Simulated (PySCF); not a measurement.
Gas-phase reaction: 3 InI + 3 ICl = 2 InI3 + InCl3

Method: PySCF energies plus ideal-gas RRHO corrections (1 bar). † marks an energy on the PBE0/def2-TZVP geometry and frequencies. CCSD(T) freezes the core. All species are closed-shell singlets. I, In: scalar-relativistic def2 core potential, no spin-orbit coupling. CCSD(T) isn't extrapolated to the basis-set limit.

| level | ΔH°(298 K), kJ |
|---|---|
| BLYP/def2-TZVP† | -527 |
| CCSD(T)/def2-SVP† | -802 |
| HF/def2-TZVP† | ? |
| M06-2X/def2-TZVP† | ? |
| PBE0/def2-SVP† | ? |
| r2SCAN/def2-TZVP† | -747 |

Some entries are withheld; supply them.


- HF/def2-TZVP†, ΔH°(298 K), kJ: -769
- M06-2X/def2-TZVP†, ΔH°(298 K), kJ: -773
- PBE0/def2-SVP†, ΔH°(298 K), kJ: -742
